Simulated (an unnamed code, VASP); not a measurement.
**HfMoN2 (HfN-MoN rocksalt ordered along 001) in two plane-wave programs**

One calculation is typed for both programs; each brings its own data sets. How far apart do they land? The cell is generated by rule, not measured, and may not be a known phase. The cell is taken from a series of runs on this material, whose earlier steps may have relaxed, scaled, displaced or heated it; both programs get it as it stands.

Main program and level: unnamed code; plane waves, with VASP 6.6.1 beside it; PBE.

The structure was built from a prototype and need not be the compound's stable phase.

### 1. The structure

It takes space group P4/mmm (No. 123, tetragonal). Conventional cell: a = 3.141 Å, b = 3.141 Å, c = 4.462 Å, α = 90.00°, β = 90.00°, γ = 90.00°. Nearest to Hf lie 6 N at 2.22 to 2.23 Å. N has 4 Hf at 2.22 Å and 2 Mo at 2.23 Å nearest. Nearest to N lie 4 Mo at 2.22 Å and 2 Hf at 2.23 Å. Nearest to Mo lie 6 N at 2.22 to 2.23 Å. Farther neighbours and most contacts between anions are not listed.

Coordinates:

```cif
data_structure
_symmetry_space_group_name_H-M 'P 1'
_symmetry_Int_Tables_number 1
_cell_length_a 3.1407
_cell_length_b 3.1407
_cell_length_c 4.4616
_cell_angle_alpha 90.000
_cell_angle_beta 90.000
_cell_angle_gamma 90.000
_cell_volume 44.01
loop_
_atom_site_label
_atom_site_type_symbol
_atom_site_fract_x
_atom_site_fract_y
_atom_site_fract_z
_atom_site_occupancy
Hf1 Hf 0.00000 0.00000 0.00000 1
N2 N 0.50000 0.50000 0.00000 1
N3 N 0.00000 0.00000 0.50000 1
Mo4 Mo 0.50000 0.50000 0.50000 1
```

### 2. VASP: zone-centre phonons, PBE

Second derivatives magnify differences that forces hide, and they need a tight electronic threshold.

Lines of VASP's logs that name or quote its potential files are left out.

The input, INCAR:

```
SYSTEM = HfMoN2
PREC = Accurate
ENCUT = 600
EDIFF = 1E-08
NELM = 120
ISMEAR = 1
SIGMA = 0.2
LREAL = .FALSE.
ALGO = Normal
GGA = PE
NBANDS = 23
LASPH = .TRUE.
LORBIT = 11
LWAVE = .FALSE.
LCHARG = .FALSE.
ISIF = 2
IBRION = 8
GGA_COMPAT = .FALSE.
KPAR = 2
```

The input, POSCAR:

```
HfMoN2
1.0
    2.2208072804      2.2208072804      0.0000000000
   -2.2208072804      2.2208072804      0.0000000000
    0.0000000000      0.0000000000      4.4616341983
Hf N Mo
1 2 1
Direct
    0.0000000000      0.0000000000      0.0000000000
    0.5000000000      0.5000000000      0.0000000000
    0.0000000000      0.0000000000      0.5000000000
    0.5000000000      0.5000000000      0.5000000000
```

The input, KPOINTS:

```
Automatic mesh
0
Gamma
6 6 4
0 0 0
```

The projector-augmented-wave data sets are Hf_pv, N and Mo_sv (PBE family, release 64).

The run is started by

```console
$ mpirun -np 2 vasp_std
```

Numbers of over 12 decimals in the logs are rounded to 6 here.

The program printed:

```text
[banner, memory and clock lines left out]
running    2 mpi-ranks, on    1 nodes
 distrk:  each k-point on    1 cores,    2 groups
 distr:  one band on    1 cores,    1 groups

 POSCAR found type information on POSCAR HfN Mo
 POSCAR found :  3 types and       4 ions
 LDA part: xc-table for (Slater+PW92), standard interpolation
 POSCAR, INCAR and KPOINTS ok, starting setup
 FFT: planning ... GRIDC
 FFT: planning ... GRID_SOFT
 FFT: planning ... GRID
 WAVECAR not read
 entering main loop
       N       E                     dE             d eps       ncg     rms          rms(c)
DAV:   1     0.269487783097E+03    0.26949E+03   -0.21598E+04  1388   0.169E+03
DAV:   2    -0.345698068135E+02   -0.30406E+03   -0.29420E+03  1619   0.444E+02
DAV:   3    -0.476579073769E+02   -0.13088E+02   -0.12853E+02  1782   0.886E+01
DAV:   4    -0.478242845295E+02   -0.16638E+00   -0.16616E+00  1563   0.101E+01
DAV:   5    -0.478270924420E+02   -0.28079E-02   -0.28071E-02  1880   0.105E+00    0.601E+01
DAV:   6    -0.421129155897E+02    0.57142E+01   -0.41063E+01  1628   0.397E+01    0.408E+01
DAV:   7    -0.416470380646E+02    0.46588E+00   -0.99733E+00  1615   0.206E+01    0.306E+01
DAV:   8    -0.413308393009E+02    0.31620E+00   -0.34869E+00  1598   0.111E+01    0.250E+00
DAV:   9    -0.412402491202E+02    0.90590E-01   -0.30550E-01  1685   0.350E+00    0.133E+00
DAV:  10    -0.412395697122E+02    0.67941E-03   -0.14268E-02  1690   0.879E-01    0.148E+00
DAV:  11    -0.412391834391E+02    0.38627E-03   -0.12991E-03  1751   0.301E-01    0.390E-01
DAV:  12    -0.412391470294E+02    0.36410E-04   -0.62951E-04  1696   0.139E-01    0.388E-02
DAV:  13    -0.412391397573E+02    0.72721E-05   -0.55634E-05  1751   0.536E-02    0.230E-02
DAV:  14    -0.412391369005E+02    0.28567E-05   -0.79302E-06  1724   0.224E-02    0.238E-02
DAV:  15    -0.412391371623E+02   -0.26173E-06   -0.11951E-06  1723   0.755E-03    0.517E-03
DAV:  16    -0.412391371281E+02    0.34155E-07   -0.92708E-08  1675   0.234E-03    0.190E-03
DAV:  17    -0.412391370806E+02    0.47501E-07   -0.21426E-08  1381   0.977E-04    0.179E-04
DAV:  18    -0.412391370828E+02   -0.21614E-08   -0.14468E-09   935   0.313E-04
   1 F= -.41239137E+02 E0= -.41233706E+02  d E =-.162946E-01
 Linear response reoptimize wavefunctions to high precision
DAV:   1    -0.412391370875E+02   -0.47457E-08   -0.20792E-10   984   0.147E-04
DAV:   2    -0.412391370877E+02   -0.13824E-09   -0.43330E-11   935   0.505E-05
DAV:   3    -0.412391370876E+02    0.93678E-10   -0.85689E-12   914   0.213E-05
 Linear response DOF=           8
 Linear response progress:
  Degree of freedom:   1/  8
       N       E                     dE             d eps       ncg     rms          rms(c)
RMM:   1    -0.220239379918E+00   -0.22024E+00    0.34219E+00  2218   0.876E+00
RMM:   2    -0.214702191070E+00    0.55372E-02   -0.39363E-02  2684   0.994E-01    0.683E-01
RMM:   3    -0.214385595424E+00    0.31660E-03   -0.24077E-03  3036   0.160E-01    0.396E-01
RMM:   4    -0.213821713754E+00    0.56388E-03   -0.20601E-04  3339   0.661E-02    0.146E-01
RMM:   5    -0.213550231775E+00    0.27148E-03    0.11341E-05  3492   0.265E-02    0.156E-02
RMM:   6    -0.213548557558E+00    0.16742E-05    0.39519E-05  3316   0.106E-02    0.105E-02
RMM:   7    -0.213551338693E+00   -0.27811E-05    0.13666E-05  3579   0.371E-03    0.992E-03
RMM:   8    -0.213550433386E+00    0.90531E-06   -0.47790E-05  3525   0.159E-03    0.381E-03
RMM:   9    -0.213544757362E+00    0.56760E-05   -0.19282E-05  3375   0.997E-04    0.982E-05
RMM:  10    -0.213544597858E+00    0.15950E-06   -0.14683E-05  3684   0.507E-04    0.134E-04
RMM:  11    -0.213545206636E+00   -0.60878E-06   -0.10990E-05  3778   0.333E-04    0.146E-04
RMM:  12    -0.213545351979E+00   -0.14534E-06   -0.71223E-06  3637   0.238E-04    0.366E-05
RMM:  13    -0.213545380967E+00   -0.28987E-07   -0.44311E-06  3713   0.173E-04    0.229E-05
RMM:  14    -0.213545519261E+00   -0.13829E-06   -0.32179E-06  3717   0.147E-04    0.180E-05
RMM:  15    -0.213545636299E+00   -0.11704E-06   -0.21499E-06  3680   0.128E-04    0.627E-06
RMM:  16    -0.213545583677E+00    0.52622E-07   -0.14751E-06  3196   0.111E-04    0.719E-06
RMM:  17    -0.213545599219E+00   -0.15542E-07   -0.10723E-06  2901   0.997E-05    0.602E-06
RMM:  18    -0.213545603307E+00   -0.40882E-08   -0.78165E-07  2358   0.942E-05    0.679E-06
 first order change of Fermi-energy   0.20341E-02
 force on displaced ion       1 direction 1 : -13.089   0.000   0.000
 Linear response progress:
  Degree of freedom:   2/  8
       N       E                     dE             d eps       ncg     rms          rms(c)
RMM:   1    -0.249401080809E+00   -0.24940E+00    0.32583E+00  1815   0.858E+00
RMM:   2    -0.247300421028E+00    0.21007E-02   -0.40910E-02  2073   0.100E+00    0.792E-01
RMM:   3    -0.247075559887E+00    0.22486E-03   -0.24235E-03  2314   0.187E-01    0.425E-01
[...]
RMM:  14    -0.239026418588E+00   -0.36046E-08    0.87352E-07  2197   0.498E-05    0.236E-06
RMM:  15    -0.239026419132E+00   -0.54436E-09    0.87624E-07  1528   0.493E-05    0.941E-07
RMM:  16    -0.239026419411E+00   -0.27937E-09    0.87650E-07  1338   0.493E-05    0.151E-07
RMM:  17    -0.239026419701E+00   -0.28941E-09    0.87957E-07  1261   0.492E-05    0.279E-08
 first order change of Fermi-energy  -0.13484E-02
[...]
RMM:  11    -0.233617554607E+00    0.40528E-06    0.43104E-08  3207   0.579E-05    0.126E-05
RMM:  12    -0.233617565551E+00   -0.10945E-07   -0.20320E-08  3276   0.352E-05    0.452E-06
RMM:  13    -0.233617569009E+00   -0.34572E-08   -0.30024E-08  3089   0.273E-05    0.158E-06
 first order change of Fermi-energy  -0.14289E-02
 force on displaced ion       3 direction 1 :  -4.775   0.000   0.000
 Linear response progress:
  Degree of freedom:   6/  8
       N       E                     dE             d eps       ncg     rms          rms(c)
RMM:   1    -0.251885885192E+00   -0.25189E+00    0.14444E-01  2632   0.229E+00
RMM:   2    -0.247008512163E+00    0.48774E-02   -0.24837E-02  2192   0.508E-01    0.767E-01
RMM:   3    -0.248347268401E+00   -0.13388E-02   -0.29148E-03  1977   0.204E-01    0.389E-01
RMM:   4    -0.249955338538E+00   -0.16081E-02   -0.67197E-04  2047   0.111E-01    0.801E-02
RMM:   5    -0.250230787358E+00   -0.27545E-03   -0.53647E-05  2255   0.332E-02    0.147E-02
RMM:   6    -0.250196678990E+00    0.34108E-04   -0.49064E-06  2183   0.884E-03    0.731E-03
RMM:   7    -0.250179775431E+00    0.16904E-04   -0.58981E-07  2067   0.395E-03    0.398E-03
RMM:   8    -0.250176430197E+00    0.33452E-05   -0.81766E-07  2192   0.196E-03    0.227E-03
RMM:   9    -0.250180315999E+00   -0.38858E-05    0.43030E-07  2396   0.600E-04    0.508E-04
RMM:  10    -0.250180768190E+00   -0.45219E-06    0.25142E-07  2316   0.206E-04    0.436E-05
RMM:  11    -0.250180713429E+00    0.54760E-07   -0.38651E-08  2487   0.671E-05    0.312E-05
RMM:  12    -0.250180739785E+00   -0.26356E-07    0.28334E-08  2483   0.342E-05    0.117E-05
RMM:  13    -0.250180704800E+00    0.34985E-07    0.41492E-08  2472   0.235E-05    0.447E-06
RMM:  14    -0.250180688970E+00    0.15829E-07   -0.37815E-09  2274   0.205E-05    0.268E-06
RMM:  15    -0.250180687607E+00    0.13632E-08   -0.46311E-09  1420   0.185E-05    0.127E-06
 first order change of Fermi-energy   0.16132E-02
 force on displaced ion       3 direction 3 :   0.000   0.000  -6.057
 Linear response progress:
  Degree of freedom:   7/  8
       N       E                     dE             d eps       ncg     rms          rms(c)
RMM:   1    -0.787795355124E+00   -0.78780E+00    0.35215E+00  2180   0.165E+01
RMM:   2    -0.582057323048E+00    0.20574E+00   -0.25763E-01  2711   0.290E+00    0.179E-01
RMM:   3    -0.581574729288E+00    0.48259E-03   -0.51309E-03  3207   0.344E-01    0.105E-01
RMM:   4    -0.580803049972E+00    0.77168E-03   -0.58484E-04  3342   0.119E-01    0.323E-02
RMM:   5    -0.580689462593E+00    0.11359E-03   -0.11705E-04  3593   0.421E-02    0.866E-03
RMM:   6    -0.580751058056E+00   -0.61595E-04   -0.32195E-05  3245   0.151E-02    0.169E-03
RMM:   7    -0.580767365837E+00   -0.16308E-04   -0.10681E-05  3644   0.598E-03    0.767E-04
RMM:   8    -0.580775737872E+00   -0.83720E-05   -0.71820E-07  3496   0.268E-03    0.286E-04
RMM:   9    -0.580779954283E+00   -0.42164E-05   -0.12947E-05  3591   0.153E-03    0.144E-04
RMM:  10    -0.580781554480E+00   -0.16002E-05   -0.31058E-07  3576   0.857E-04    0.124E-04
RMM:  11    -0.580782981743E+00   -0.14273E-05   -0.33002E-06  3520   0.540E-04    0.871E-05
RMM:  12    -0.580786957515E+00   -0.39758E-05   -0.13492E-06  3304   0.502E-04    0.808E-05
RMM:  13    -0.580784892686E+00    0.20648E-05   -0.74557E-07  3068   0.298E-04    0.117E-05
RMM:  14    -0.580785073467E+00   -0.18078E-06   -0.52657E-07  3316   0.140E-04    0.742E-06
RMM:  15    -0.580785116325E+00   -0.42858E-07   -0.18272E-07  3516   0.903E-05    0.971E-06
RMM:  16    -0.580785159665E+00   -0.43340E-07   -0.31082E-07  3257   0.644E-05    0.108E-05
RMM:  17    -0.580785188593E+00   -0.28928E-07   -0.29326E-08  3366   0.498E-05    0.112E-05
RMM:  18    -0.580785279531E+00   -0.90937E-07   -0.15770E-07  3335   0.445E-05    0.847E-06
RMM:  19    -0.580784757028E+00    0.52250E-06   -0.11400E-08  4479   0.654E-05    0.275E-05
RMM:  20    -0.580785132420E+00   -0.37539E-06   -0.79621E-08  4180   0.524E-05    0.145E-05
RMM:  21    -0.580785337055E+00   -0.20463E-06   -0.32234E-08  4165   0.410E-05    0.743E-06
RMM:  22    -0.580785491779E+00   -0.15472E-06   -0.42714E-08  4085   0.365E-05    0.190E-06
RMM:  23    -0.580785516255E+00   -0.24476E-07   -0.40811E-08  3548   0.285E-05    0.105E-06
RMM:  24    -0.580785523110E+00   -0.68558E-08   -0.35272E-08  2743   0.266E-05    0.757E-07
 first order change of Fermi-energy  -0.50317E-03
 force on displaced ion       4 direction 1 :  -3.259   0.000   0.000
 Linear response progress:
  Degree of freedom:   8/  8
       N       E                     dE             d eps       ncg     rms          rms(c)
RMM:   1    -0.834440269071E+00   -0.83444E+00    0.39138E+00  1775   0.163E+01
RMM:   2    -0.640555264660E+00    0.19389E+00   -0.24990E-01  2082   0.259E+00    0.268E-01
RMM:   3    -0.640370366175E+00    0.18490E-03   -0.42444E-03  2256   0.327E-01    0.153E-01
RMM:   4    -0.639739623751E+00    0.63074E-03   -0.52685E-04  2267   0.135E-01    0.322E-02
RMM:   5    -0.639713329567E+00    0.26294E-04   -0.68554E-05  2579   0.336E-02    0.166E-02
RMM:   6    -0.639730928848E+00   -0.17599E-04   -0.72978E-06  2478   0.136E-02    0.250E-03
RMM:   7    -0.639729623394E+00    0.13055E-05   -0.17055E-06  2457   0.382E-03    0.137E-03
RMM:   8    -0.639728660454E+00    0.96294E-06    0.13098E-06  2513   0.174E-03    0.787E-04
RMM:   9    -0.639729547446E+00   -0.88699E-06   -0.11251E-06  2589   0.859E-04    0.157E-04
RMM:  10    -0.639729392391E+00    0.15505E-06    0.69162E-07  2606   0.313E-04    0.434E-05
RMM:  11    -0.639729602223E+00   -0.20983E-06    0.82802E-08  2740   0.139E-04    0.135E-05
RMM:  12    -0.639729750772E+00   -0.14855E-06    0.21337E-07  2700   0.747E-05    0.815E-06
RMM:  13    -0.639729873417E+00   -0.12265E-06    0.77994E-08  2618   0.524E-05    0.208E-06
RMM:  14    -0.639729863949E+00    0.94690E-08    0.24299E-07  2554   0.351E-05    0.174E-06
RMM:  15    -0.639729857983E+00    0.59655E-08    0.17438E-07  2005   0.277E-05    0.156E-06
RMM:  16    -0.639729859537E+00   -0.15537E-08    0.22976E-07  1520   0.244E-05    0.163E-06
RMM:  17    -0.639729878785E+00   -0.19248E-07    0.18682E-07  2365   0.254E-05    0.134E-06
RMM:  18    -0.639729874267E+00    0.45178E-08    0.20799E-07  1746   0.219E-05    0.291E-07
RMM:  19    -0.639729872106E+00    0.21609E-08    0.19947E-07  1290   0.208E-05    0.981E-08
 first order change of Fermi-energy  -0.33070E-02
 force on displaced ion       4 direction 3 :   0.000  -0.000  -6.552
 Linear response finished
```

Hardware: 2 MPI ranks of Intel Xeon 6975P-C (Granite Rapids), shared host.

(Part 1 of 3 ends here.)

[Lines on the potential files, build, host, timing and source positions are cut from VASP's logs without a mark.]

[Logs are printed without paths, hosts, clocks, repeated set-up lines and the standing remarks that a program may print on its own settings, such as how far it seeks lower states.]

[Hosts, paths, dates, database ids (printed as entryN), source tags and the programs' standing remarks are cut or masked in the printed files.]

[VASP runs that did not converge can be left out without a line of their own.]
